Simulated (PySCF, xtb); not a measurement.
C3H3BO3, SMILES C1(=O)C(OB1O)=C.

Coordinates come from a PBE0-D3(BJ)/def2-SVP optimisation. This is a generated structure with no PubChem entry under its InChIKey; it may be hypothetical. Other conformers were not sampled.

Level of theory: PySCF with C-PCM-PBE0/def2-SVP.

The values are the electrostatic part of the solvation free energy, E(continuum) − E(gas) at the gas-phase geometry, in a cavity of scaled van der Waals radii (PySCF's table); cavitation and dispersion terms are not included. In vacuum the orbital gap is 5.02 eV. The dipole moment in vacuum is 0.98 D.

```
solvent       ε  ΔG(elec) (kcal/mol)  dipole (D)  gap (eV)
--------  -----  -------------------  ----------  --------
water     78.36                 -7.8        1.10      5.07
methanol  32.61                 -7.7        1.09      5.07
ethanol   24.85                 -7.6        1.09      5.07
```

For comparison, GFN2-xTB/ALPB(water) (xtb, at the GFN2-xTB geometry, all terms of that model) gives -7.6 kcal/mol.
